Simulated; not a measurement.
# SnH5CN2Cl3 (Amm2): excitons and absorption by GW and BSE, part 2 of 2

Wanted: the optical gap of SnH5CN2Cl3 (Amm2), as against its quasiparticle gap.

G0W0 and the Bethe-Salpeter equation on PBE, plane waves, PAW. Known limits of the many-body steps: not at the basis limit; no spin-orbit coupling; coarse k mesh; bindings not settled in the k mesh.

So far. Step 3 (The Bethe-Salpeter equation): The lowest singlet stands at 1.983 eV, 0.383 eV under the least direct gap on its mesh. Step 4 (The same with G0W0 levels in place of the rigid shift): The lowest singlet stands at 1.981 eV, 0.365 eV under the least direct gap on its mesh; the first exciton run gave 1.983 eV and 0.383 eV.

## (5) Independent particles on a finer sum, for the continuum

The independent-particle spectrum shows where the oscillator strength lies, before excitons and local fields.

This step: independent-particle optics on PBE, plane waves, PAW; PAW set soft_1.

The input, input.yaml:

```yaml
crystal:
  lattice:
    - [6.040487, 0.0, 0.0]
    - [0.0, 3.859191, 4.153885]
    - [0.0, -3.859191, 4.153885]
  atoms:
    - { symbol: Sn, position: [0.5, 0.372251, 0.372251] }
    - { symbol: H, position: [0.205496, 0.725508, 0.725508] }
    - { symbol: H, position: [0.794504, 0.725508, 0.725508] }
    - { symbol: H, position: [0.329683, 0.916176, 0.916176] }
    - { symbol: H, position: [0.670317, 0.916176, 0.916176] }
    - { symbol: H, position: [0.0, 0.053322, 0.053322] }
    - { symbol: C, position: [0.0, 0.921717, 0.921717] }
    - { symbol: "N", position: [0.191086, 0.847581, 0.847581] }
    - { symbol: "N", position: [0.808914, 0.847581, 0.847581] }
    - { symbol: Cl, position: [0.5, 0.855812, 0.351215] }
    - { symbol: Cl, position: [0.5, 0.351215, 0.855812] }
    - { symbol: Cl, position: [0.0, 0.393951, 0.393951] }
kpoints:
  mp_grid: { grid: [6, 6, 6] }
hamiltonian:
  xc: pbe
  pseudopotentials: { kind: paw, paw: { folder: soft_1 } }
scf:
  occupations: { method: fixed }
  n_extra_bands: 72
output:
  optics: { e_range: [0, 15], de: 0.05, sigma: 0.15, scissors: 1.068 }
```

The run is started by

```
$ dft run input.yaml --threads 2 --pin off --max-ram 92160MiB --backend cuda --events-out ev --progress --plain --runs-dir out --devices 1 --max-vram 13GiB
```

Numbers of over 12 decimals in the logs are rounded to 6 here.

The log of the run:

```text
[...]
GPUs: using 1 of 1 available (devices: 1).
[...]
GPU FFT provider: cuFFT
GPU libraries: cuBLAS 13.8.2, cuFFT 12.4.0, cuSOLVER 12.3.4
Crystal: 12 atoms, lattice volume = 193.666 Å³
Basis set: ecut = 420 eV, 3785 PW (Γ)
Bands: 99, of which v1, the nominal top of the filled ones, is band 27 counted from 1 (26 counted from 0)
Symmetry: 4 space group operations
[...]
k-points: 52 of 216 (time reversal used)
[...]
GPU buffer pool allocated for 72000 grid points (all kernels)
[...]
SCF iter   1: F=—  HF=-10370.212964 eV  |F-HF|=—  |Δ(HF+E_count)|=         —  Δρ=7.29e-2  dr2=8.83e0  ethr=3.10e-3  ⟨swp⟩=4.8  Hψ=18245  notcnv=0  defer=3611
[...]
SCF iter  13: F=-10367.447238 eV  HF=-10367.447238 eV  |F-HF|=1.82e-12  |Δ(HF+E_count)|=  1.09e-11  Δρ=3.21e-8  dr2=1.96e-12  ethr=1.00e-12  ⟨swp⟩=17.7  Hψ=51720  notcnv=0
SCF 1 converged in 13 iterations: F = -10367.447238 eV  dr2 = 1.96e-12
[...]
Optics k sum: 0 of 52 k-points
Optics k sum: 3 of 52 k-points
[...]
Optics k sum: 52 of 52 k-points
[...]
SCF converged after 13 iterations
Free energy (F): -10367.447238 eV
[...]
Internal energy: -10367.447238 eV  (E = F + TS)
E sigma→0 (E₀):  -10367.447238 eV
Fermi energy:    2.715163 eV
[...]
--- Band table (eV; the first three rows and the last of 52) ---
  k-point 0: bands = [... 23 lower, 0.0419, 0.2985, 0.5534, 0.7648, 5.4616, 6.4462, 7.1071, 7.7620, ... 68 higher]
  k-point 1: bands = [... 23 lower, 0.1060, 0.3047, 0.5735, 0.7481, 5.4700, 6.5736, 6.9753, 7.1719, ... 68 higher]
  k-point 2: bands = [... 23 lower, 0.2854, 0.3980, 0.6479, 0.7591, 5.4808, 5.7981, 6.7715, 7.0177, ... 68 higher]
  k-point 51: bands = [... 23 lower, 0.2572, 0.6772, 0.8540, 2.7152, 4.0262, 4.3491, 4.4207, 5.6827, ... 68 higher]
```

Wall time 2.2 min (1 × NVIDIA H100 80GB HBM3 (shared by 6 runs) with 2 threads of AMD EPYC 7R13 (Zen 3), shared host); peak memory 2.6 GiB.

This step gave:

| Quantity | Value |
| --- | --- |
| ε∞ without local fields (xx, yy, zz) | 4.246, 3.844, 4.127 |
| electrons in the f-sum (xx, yy, zz) | 39.85, 37.00, 39.81 |
| bands in the explicit sum (the static value is completed to all bands) | 99 |

The sum gives ε∞ = 4.25, 3.84 and 4.13 without local fields.

The ε₂ has structure finer than the step of the table below, so its rows give means over 0.5 eV, whole bins alone (the curve runs from 0 to 15 eV). Peaks (eV: height): xx 6.20: 6.71, 10.30: 3.80, 13.80: 3.04; yy 4.10: 3.77, 5.95: 3.40, 8.55: 2.03, 10.50: 3.30, 14.50: 1.94; zz 4.10: 4.22, 6.10: 3.52, 8.80: 3.88, 10.00: 4.32, 13.30: 3.11.

Independent particles, no local fields, Gaussian width 0.15 eV. Table of ε₂ by photon energy; means over each step:

```csv
photon energy (eV),xx,yy,zz
1.5,0,0,0
2.0,0.00471,5.0e-6,7.8e-5
2.5,0.572,0.0375,0.116
3.0,1.44,1.00,1.28
3.5,2.69,2.65,2.89
4.0,3.85,3.61,4.00
4.5,3.68,3.55,3.93
5.0,3.80,3.01,3.20
5.5,3.52,2.49,2.38
6.0,4.75,3.18,3.28
6.5,4.05,2.33,2.83
7.0,2.30,1.89,1.99
7.5,1.23,1.93,1.59
8.0,0.512,1.39,1.39
8.5,0.719,1.85,2.52
9.0,1.18,1.59,2.80
9.5,1.36,1.78,2.28
10.0,2.80,2.61,3.54
10.5,3.34,3.20,2.51
11.0,2.36,2.45,1.91
11.5,2.61,2.36,1.67
12.0,1.82,2.12,1.95
12.5,1.88,1.89,2.17
13.0,2.04,1.50,2.63
13.5,2.55,1.38,2.49
14.0,2.81,1.44,1.62
14.5,2.38,1.84,1.23
```

These values hold the rigid shift, lack local fields and rest on their own mesh, so they don't compare with the RPA value of the G0W0 run.

## (6) What came out

```
direct gap of the transition levels                            : 2.366 eV
lowest singlet exciton                                         : 1.983 eV (not shown settled in the k mesh)
binding of the lowest state below the direct gap               : 0.383 eV (not shown settled in the k mesh)
first strong exciton (over a fiftieth of the strongest listed) : 1.983 eV (not shown settled in the k mesh)
lowest triplet exciton                                         : 1.860 eV (not shown settled in the k mesh)
BSE settings                                                   : 2×4×4 mesh, bands v10 to c8, scissors 1.068 eV, screening to 150 eV, broadening 0.15 eV
known limits                                                   : not at the basis limit; no spin-orbit coupling; coarse k mesh
```

In words: The lowest singlet lies at 1.983 eV, 0.383 eV below the direct gap of 2.366 eV and is bright. The lowest triplet lies 123 meV below the lowest singlet; electron-hole exchange lifts the singlet. Averaged over the axes and within the window, the tallest peak of ε₂ lies at 3.5 eV without the electron-hole interaction and at 2.6 eV with it (not always the same feature), and its height goes from 8.0 to 9.4; the share of the area under ε₂ that lies below the direct gap goes from 4 % (broadening alone) to 22 %. One cell of this mesh carries a screened Coulomb term of about 0.38 eV (Madelung constant of a cube times e² over ε∞ and the supercell's size, a rough estimate for this lattice), and the binding is 1.00 times that, so much of it may be the mesh's own, and it is not shown settled. With each level's own G0W0 energy (2×4×4 mesh, bands v7 to c4, G0W0 levels, screening to 150 eV, broadening 0.15 eV) the lowest singlet is at 1.981 eV, bound by 0.365 eV. Its direct gap lies −0.020 eV from the shifted one. A rigid shift treats all transitions alike. In the G0W0 table the openings from the upper filled bands to the empty bands at the same k run from +1.03 to +2.68 eV (median +1.53), where the shift is +1.07 eV, so peaks stand off by such differences. Screening is static and electronic alone, with no phonons, and the spectrum holds only transitions inside the band window. The 2×4×4 mesh is coarse for this cell (its supercell is 12 Å along the shortest edge). The RPA ε∞ on it, from the PBE start, is 4.95, 5.54 and 7.39; such meshes misread the long-range screening, most where the gap is narrow. The many-body steps are scalar-relativistic: spin-orbit coupling is not in them.

[Paths, hosts, dates, memory and timing lines, banners, echoed tables and standing remarks are left out of the program output.]

[Logs are printed without paths, hosts, clocks, repeated set-up lines and the standing remarks that a program may print on its own settings, such as how far it seeks lower states.]

[Runs of the session that timed out or met a known fault of the program may be left out.]

[Cells called generated may have been cut or substituted from an entry of the Crystallography Open Database or the Materials Project.]

[Hosts, paths, dates, database ids (printed as entryN), source tags and the programs' standing remarks are cut or masked in the printed files.]
